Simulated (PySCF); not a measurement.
AlH2, multiplicity 2. Atoms are numbered in the order given.

```xyz
3

Al     0.0000     0.0000     0.1096
H      0.0000     1.3709    -0.7124
H      0.0000    -1.3709    -0.7124
```
Charge 0, spin multiplicity 2.

Coordinates come from a ωB97X-D3(BJ)/def2-TZVPD optimisation. The spin state was assumed, not searched. The isomer is the one that the SMILES or the coordinates give; other isomers of the formula were not compared.

Method: ωB97X/def2-TZVPD (PySCF).

Mulliken values depend strongly on the basis, most of all with diffuse functions as here. ESP charges are fitted to the potential on shells at 1.4 to 2.0 van der Waals radii. Atomic charges (e):

| atom | Mulliken | ESP fit | meta-Löwdin | Mulliken spin |
|---|---|---|---|---|
| Al1 | 0.28 | 0.24 | [?] | 0.82 |
| H2 | -0.14 | -0.12 | [?] | 0.09 |
| H3 | -0.14 | -0.12 | [?] | 0.09 |

### Question
Fill in the missing entries. (An estimate is asked for; the answer gives what the named calculation found.)

### Answer

- Al1, meta-Löwdin: 0.28
- H2, meta-Löwdin: -0.14
- H3, meta-Löwdin: -0.14
